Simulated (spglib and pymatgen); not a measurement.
Space group Fm-3m (No. 225); a = 8.732 Å, b = 8.732 Å, c = 8.732 Å, α = 90.00°, β = 90.00°, γ = 90.00°

| atom | site | symmetry | x | y | z |
|---|---|---|---|---|---|
| K | 8c | -43m | 0.2500 | 0.2500 | 0.2500 |
| Fe | 4a | m-3m | 0.0000 | 0.0000 | 0.0000 |
| Ag | 4b | m-3m | 0.5000 | 0.5000 | 0.5000 |
| F | 24e | 4m.m | 0.0000 | 0.0000 | 0.2252 |

Q: List all atoms of the conventional cell.

A: 40 atoms, in fractional coordinates:

```json
[
 {"atom": "K", "x": "0.2500", "y": "0.2500", "z": "0.2500"},
 {"atom": "K", "x": "0.2500", "y": "0.2500", "z": "0.7500"},
 {"atom": "K", "x": "0.2500", "y": "0.7500", "z": "0.2500"},
 {"atom": "K", "x": "0.2500", "y": "0.7500", "z": "0.7500"},
 {"atom": "K", "x": "0.7500", "y": "0.2500", "z": "0.2500"},
 {"atom": "K", "x": "0.7500", "y": "0.2500", "z": "0.7500"},
 {"atom": "K", "x": "0.7500", "y": "0.7500", "z": "0.2500"},
 {"atom": "K", "x": "0.7500", "y": "0.7500", "z": "0.7500"},
 {"atom": "Fe", "x": "0.0000", "y": "0.0000", "z": "0.0000"},
 {"atom": "Fe", "x": "0.0000", "y": "0.5000", "z": "0.5000"},
 {"atom": "Fe", "x": "0.5000", "y": "0.0000", "z": "0.5000"},
 {"atom": "Fe", "x": "0.5000", "y": "0.5000", "z": "0.0000"},
 {"atom": "Ag", "x": "0.0000", "y": "0.0000", "z": "0.5000"},
 {"atom": "Ag", "x": "0.0000", "y": "0.5000", "z": "0.0000"},
 {"atom": "Ag", "x": "0.5000", "y": "0.0000", "z": "0.0000"},
 {"atom": "Ag", "x": "0.5000", "y": "0.5000", "z": "0.5000"},
 {"atom": "F", "x": "0.0000", "y": "0.0000", "z": "0.2252"},
 {"atom": "F", "x": "0.0000", "y": "0.0000", "z": "0.7748"},
 {"atom": "F", "x": "0.0000", "y": "0.2252", "z": "0.0000"},
 {"atom": "F", "x": "0.0000", "y": "0.2748", "z": "0.5000"},
 {"atom": "F", "x": "0.0000", "y": "0.5000", "z": "0.2748"},
 {"atom": "F", "x": "0.0000", "y": "0.5000", "z": "0.7252"},
 {"atom": "F", "x": "0.0000", "y": "0.7252", "z": "0.5000"},
 {"atom": "F", "x": "0.0000", "y": "0.7748", "z": "0.0000"},
 {"atom": "F", "x": "0.2252", "y": "0.0000", "z": "0.0000"},
 {"atom": "F", "x": "0.2252", "y": "0.5000", "z": "0.5000"},
 {"atom": "F", "x": "0.2748", "y": "0.0000", "z": "0.5000"},
 {"atom": "F", "x": "0.2748", "y": "0.5000", "z": "0.0000"},
 {"atom": "F", "x": "0.5000", "y": "0.0000", "z": "0.2748"},
 {"atom": "F", "x": "0.5000", "y": "0.0000", "z": "0.7252"},
 {"atom": "F", "x": "0.5000", "y": "0.2252", "z": "0.5000"},
 {"atom": "F", "x": "0.5000", "y": "0.2748", "z": "0.0000"},
 {"atom": "F", "x": "0.5000", "y": "0.5000", "z": "0.2252"},
 {"atom": "F", "x": "0.5000", "y": "0.5000", "z": "0.7748"},
 {"atom": "F", "x": "0.5000", "y": "0.7252", "z": "0.0000"},
 {"atom": "F", "x": "0.5000", "y": "0.7748", "z": "0.5000"},
 {"atom": "F", "x": "0.7252", "y": "0.0000", "z": "0.5000"},
 {"atom": "F", "x": "0.7252", "y": "0.5000", "z": "0.0000"},
 {"atom": "F", "x": "0.7748", "y": "0.0000", "z": "0.0000"},
 {"atom": "F", "x": "0.7748", "y": "0.5000", "z": "0.5000"}
]
```

Structure: Materials Project mp-1112286, relaxed with DFT. By spglib and pymatgen, symprec 0.01 Å.
